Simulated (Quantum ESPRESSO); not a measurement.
**Input and output of a self-consistent single point for Se (P3_121, 3 atoms in the cell) (Quantum ESPRESSO)**

Method: PBE, SSSP 1.1.2 efficiency (PBE) pseudopotentials (plane waves; Quantum ESPRESSO).

Input as run:

```fortran
&CONTROL
 calculation = 'scf'
 prefix = 'scf'
 outdir = './tmp'
 pseudo_dir = './'
 tprnfor = .true.
 tstress = .true.
/
&SYSTEM
 ibrav = 0
 nat = 3
 ntyp = 1
 ecutwfc = 40
 ecutrho = 320
 occupations = 'smearing'
 smearing = 'fermi-dirac'
 degauss = 0.000734986
/
&ELECTRONS
 conv_thr = 1.0d-8
/
ATOMIC_SPECIES
Se    78.9710  Se_pbe_v1.uspp.F.UPF
ATOMIC_POSITIONS {crystal}
Se    0.00000000    0.22500000    0.66666667
Se    0.77500000    0.77500000    0.00000000
Se    0.22500000    0.00000000    0.33333333
K_POINTS {automatic}
6 6 5  0 0 0
CELL_PARAMETERS {bohr}
   4.17694881    -7.23468756     0.00000000
   4.17694881     7.23468756     0.00000000
   0.00000000     0.00000000     9.46265239
```

Log, with long lists cut:

```
     Message from routine setup:
     using ibrav=0 with symmetry is DISCOURAGED, use correct ibrav instead
     G-vector sticks info
     --------------------
     sticks:   dense  smooth     PW     G-vecs:    dense   smooth      PW
     Sum        1531     769    223                55271    19599    3123

     bravais-lattice index     =            0
     lattice parameter (alat)  =       8.3539  a.u.
     unit-cell volume          =     571.9023 (a.u.)^3
     number of atoms/cell      =            3
     number of atomic types    =            1
     number of electrons       =        18.00
     number of Kohn-Sham states=           13
     kinetic-energy cutoff     =      40.0000  Ry
     charge density cutoff     =     320.0000  Ry
     scf convergence threshold =      1.0E-08
     mixing beta               =       0.7000
     number of iterations used =            8  plain     mixing
     Exchange-correlation= SLA  PW   PBE  PBE
                           (   1   4   3   4   0   0   0)

     crystal axes: (cart. coord. in units of alat)
               a(1) = (   0.500000  -0.866025   0.000000 )
               a(2) = (   0.500000   0.866025   0.000000 )
               a(3) = (   0.000000   0.000000   1.132723 )

     reciprocal axes: (cart. coord. in units 2 pi/alat)
               b(1) = (  1.000000 -0.577350  0.000000 )
               b(2) = (  1.000000  0.577350 -0.000000 )
               b(3) = ( -0.000000  0.000000  0.882828 )

     ./Se_pbe_v1.uspp.F.UPF
     Pseudo is Ultrasoft + core correction, Zval =  6.0
     Using radial grid of  877 points,  6 beta functions with:
     Q(r) pseudized with  8 coefficients,  rinner =    1.300   1.300   1.300
                                                       1.300   1.300

     atomic species   valence    mass     pseudopotential
     Se                6.00    78.97100     Se( 1.00)

      6 Sym. Ops. (no inversion) found ( 4 have fractional translation)

   Cartesian axes

     site n.     atom                  positions (alat units)
         1        Se     tau(   1) = (   0.1125000   0.1948557   0.7551487  )
         2        Se     tau(   2) = (   0.7750000   0.0000000   0.0000000  )
         3        Se     tau(   3) = (   0.1125000  -0.1948557   0.3775743  )

     number of k points=    27  Fermi-Dirac smearing, width (Ry)=  0.0007
                       cart. coord. in units 2pi/alat
        k(    1) = (   0.0000000   0.0000000   0.0000000), wk =   0.0111111
        k(    2) = (   0.0000000   0.0000000   0.1765657), wk =   0.0222222
        k(    3) = (   0.0000000   0.0000000   0.3531313), wk =   0.0222222
   [... 24 lines left out ...]

     Dense  grid:    55271 G-vectors     FFT dimensions: (  48,  48,  54)

     Smooth grid:    19599 G-vectors     FFT dimensions: (  36,  36,  45)

     Initial potential from superposition of free atoms

     starting charge      17.9998, renormalised to      18.0000

     Self-consistent Calculation

     iteration #  1     ecut=    40.00 Ry     beta= 0.70
     Davidson diagonalization with overlap
     ethr =  1.00E-02,  avg # of iterations =  5.9

     Threshold (ethr) on eigenvalues was too large:
     Diagonalizing with lowered threshold

     Davidson diagonalization with overlap
     ethr =  1.69E-04,  avg # of iterations =  3.1

     total energy              =    -130.80489580 Ry
     estimated scf accuracy    <       0.02888032 Ry

     iteration #  2     ecut=    40.00 Ry     beta= 0.70
     Davidson diagonalization with overlap
     ethr =  1.60E-04,  avg # of iterations =  1.0

     total energy              =    -130.80643171 Ry
     estimated scf accuracy    <       0.00166603 Ry

     iteration #  3     ecut=    40.00 Ry     beta= 0.70
     Davidson diagonalization with overlap
     ethr =  9.26E-06,  avg # of iterations =  5.2

     total energy              =    -130.80677471 Ry
     estimated scf accuracy    <       0.00010076 Ry

     iteration #  4     ecut=    40.00 Ry     beta= 0.70
     Davidson diagonalization with overlap
     ethr =  5.60E-07,  avg # of iterations =  5.2

     total energy              =    -130.80691895 Ry
     estimated scf accuracy    <       0.00000567 Ry

     iteration #  5     ecut=    40.00 Ry     beta= 0.70
     Davidson diagonalization with overlap
     ethr =  3.15E-08,  avg # of iterations =  3.8

     total energy              =    -130.80692199 Ry
     estimated scf accuracy    <       0.00000020 Ry

     iteration #  6     ecut=    40.00 Ry     beta= 0.70
     Davidson diagonalization with overlap
     ethr =  1.09E-09,  avg # of iterations =  5.5

     End of self-consistent calculation

          k = 0.0000 0.0000 0.0000 (  2461 PWs)   bands (ev):

   -11.2194  -7.2866  -7.2866   0.6148   0.6148   0.7614   2.4343   2.4343
     3.9872   6.2033   6.2033   6.5200  10.4468

          k = 0.0000 0.0000 0.1766 (  2473 PWs)   bands (ev):

   -11.0372  -8.5327  -6.1033   0.1629   0.8532   0.8975   2.4817   2.7608
     3.7141   5.9296   5.9593   6.1968  11.3031

   [... 25 blocks of this kind left out ...]

     the Fermi energy is     5.0124 ev

!    total energy              =    -130.80692228 Ry
     estimated scf accuracy    <          2.8E-09 Ry
     smearing contrib. (-TS)   =       0.00000000 Ry
     internal energy E=F+TS    =    -130.80692228 Ry

     The total energy is F=E-TS. E is the sum of the following terms:
     one-electron contribution =       1.83239809 Ry
     hartree contribution      =       7.12447648 Ry
     xc contribution           =     -88.90974987 Ry
     ewald contribution        =     -50.85404698 Ry

     convergence has been achieved in   6 iterations

     Forces acting on atoms (cartesian axes, Ry/au):

     atom    1 type  1   force =     0.00150592    0.00260833    0.00000000
     atom    2 type  1   force =    -0.00301184    0.00000000    0.00000000
     atom    3 type  1   force =     0.00150592   -0.00260833   -0.00000000

     Total force =     0.005217     Total SCF correction =     0.000078

          total   stress  (Ry/bohr**3)                   (kbar)     P=        8.30
   0.00004099   0.00000000  -0.00000000            6.03        0.00       -0.00
   0.00000000   0.00004099  -0.00000000            0.00        6.03       -0.00
  -0.00000000  -0.00000000   0.00008720           -0.00       -0.00       12.83

   JOB DONE.
```

The run converged in 6 iterations.

The starting cell has typed, rounded lattice constants, without a prior relaxation at this level. Its lattice was rescaled by a random factor within 2.5 % of one.
